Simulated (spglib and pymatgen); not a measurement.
Simulated powder pattern, Fe Kα, λ = 1.93735 Å (kinematic, ideal powder, no thermal factors, no anomalous dispersion; the 14 strongest lines at most, above 1 %, up to 2θ = 90°):

```json
[
 {"2θ (°)": "27.66", "I/Imax (%)": "44"},
 {"2θ (°)": "33.90", "I/Imax (%)": "100"},
 {"2θ (°)": "35.72", "I/Imax (%)": "49"},
 {"2θ (°)": "40.16", "I/Imax (%)": "88"},
 {"2θ (°)": "40.19", "I/Imax (%)": "46"},
 {"2θ (°)": "44.30", "I/Imax (%)": "36"},
 {"2θ (°)": "44.88", "I/Imax (%)": "26"},
 {"2θ (°)": "50.06", "I/Imax (%)": "50"},
 {"2θ (°)": "53.54", "I/Imax (%)": "99"},
 {"2θ (°)": "53.57", "I/Imax (%)": "51"},
 {"2θ (°)": "57.41", "I/Imax (%)": "33"},
 {"2θ (°)": "61.56", "I/Imax (%)": "27"},
 {"2θ (°)": "76.11", "I/Imax (%)": "25"},
 {"2θ (°)": "85.17", "I/Imax (%)": "24"}
]
```

Problem. Pick the candidate that matches the pattern.
A) LuFeO3, P6₃cm (No. 185), a = b = 5.9622 Å, c = 11.5816 Å, α = β = 90.00°, γ = 120.00°
B) LuFeB4, Pbam (No. 55), a = 5.8283 Å, b = 11.2766 Å, c = 3.3225 Å, α = β = γ = 90.00°
C) Lu(Al5Fe)2, Cmcm (No. 63), a = 8.8256 Å, b = 10.0359 Å, c = 8.8330 Å, α = β = γ = 90.00°
D) Lu(BRh)4, P4₂/nmc, origin choice 1 (No. 137), a = b = 5.3257 Å, c = 7.4202 Å, α = β = γ = 90.00°

Solution. B, LuFeB4, Pbam (No. 55), a = 5.8283 Å, b = 11.2766 Å, c = 3.3225 Å, α = β = γ = 90.00°

Other candidates: Lu(Al5Fe)2, DFT-relaxed, Materials Project mp-1210893; Lu(BRh)4, DFT-relaxed, Materials Project mp-1188110; LuFeO3, DFT-relaxed, Materials Project mp-1193395.

Coordinates from mp-1191710 of the Materials Project (computed, not measured). Analysis: spglib and pymatgen, 0.01 Å.
